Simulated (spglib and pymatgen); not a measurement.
Space group Amm2 (No. 38); a = 5.5030 Å, b = 5.5115 Å, c = 12.1905 Å, α = β = γ = 90.00°

| atom | site | symmetry | x | y | z |
|---|---|---|---|---|---|
| Na | 2b | mm2 | 0.5000 | 0.5000 | 0.1498 |
| Bi | 2a | mm2 | 0.0000 | 0.0000 | 0.1566 |
| Bi | 2a | mm2 | 0.0000 | 0.0000 | 0.8416 |
| Bi | 2b | mm2 | 0.5000 | 0.5000 | 0.8427 |
| Cl | 2a | mm2 | 0.0000 | 0.0000 | 0.5054 |
| Cl | 2b | mm2 | 0.5000 | 0.5000 | 0.4964 |
| O | 8f | 1 | 0.2433 | 0.2427 | 0.2519 |

Expand the sites to the full conventional cell.

20 atoms, in fractional coordinates:

```
atom       x       y       z
----  ------  ------  ------
Na    0.5000  0.0000  0.6498
Na    0.5000  0.5000  0.1498
Bi    0.0000  0.0000  0.1566
Bi    0.0000  0.5000  0.6566
Bi    0.0000  0.0000  0.8416
Bi    0.0000  0.5000  0.3416
Bi    0.5000  0.0000  0.3427
Bi    0.5000  0.5000  0.8427
Cl    0.0000  0.0000  0.5054
Cl    0.0000  0.5000  0.0054
Cl    0.5000  0.0000  0.9964
Cl    0.5000  0.5000  0.4964
O     0.2433  0.2427  0.2519
O     0.2433  0.2573  0.7519
O     0.2433  0.7427  0.7519
O     0.2433  0.7573  0.2519
O     0.7567  0.2427  0.2519
O     0.7567  0.2573  0.7519
O     0.7567  0.7427  0.7519
O     0.7567  0.7573  0.2519
```

Coordinates from mp-1220820 of the Materials Project (computed, not measured). (spglib and pymatgen; tolerance 0.01 Å.)
